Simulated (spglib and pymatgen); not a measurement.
Total pair distribution g(r) of the ideal crystal, all pairs weighted alike, broadened by a Gaussian of σ = 0.08 Å:

(r (Å), g(r)): (2.0, 0.00); (2.1, 0.04); (2.2, 0.47); (2.3, 1.46); (2.4, 1.40); (2.5, 0.40); (2.6, 0.04); (2.7, 0.25); (2.8, 1.66); (2.9, 2.88); (3.0, 1.97); (3.1, 1.71); (3.2, 1.48); (3.3, 0.65); (3.4, 0.55); (3.5, 1.29); (3.6, 1.59); (3.7, 1.20); (3.8, 1.11); (3.9, 1.05); (4.0, 1.25); (4.1, 1.28); (4.2, 0.44); (4.3, 0.49); (4.4, 1.17); (4.5, 1.15); (4.6, 0.74); (4.7, 0.65); (4.8, 0.41); (4.9, 0.63); (5.0, 1.07); (5.1, 0.98); (5.2, 0.82); (5.3, 1.06); (5.4, 1.21); (5.5, 1.06); (5.6, 1.03); (5.7, 1.11); (5.8, 0.92); (5.9, 0.78); (6.0, 0.93)

Task: Which structure gives this pair distribution?
A) Ce3S3N, Pnma (No. 62), a = 12.1029 Å, b = 4.0842 Å, c = 13.0352 Å, α = β = γ = 90.00°
B) Sm3S3N, Pnma (No. 62), a = 12.1763 Å, b = 3.9481 Å, c = 13.0251 Å, α = β = γ = 90.00°
C) Ce(YS2)3, P2₁/m (No. 11), a = 11.0887 Å, b = 3.9901 Å, c = 11.3667 Å, α = γ = 90.00°, β = 108.56°

Result: A, Ce3S3N, Pnma (No. 62), a = 12.1029 Å, b = 4.0842 Å, c = 13.0352 Å, α = β = γ = 90.00°

Other candidates: Ce(YS2)3, DFT-relaxed, Materials Project mp-1006324; Sm3S3N, DFT-relaxed, Materials Project mp-4038.

Structure: Materials Project mp-543033, relaxed with DFT. By spglib and pymatgen, symprec 0.01 Å.
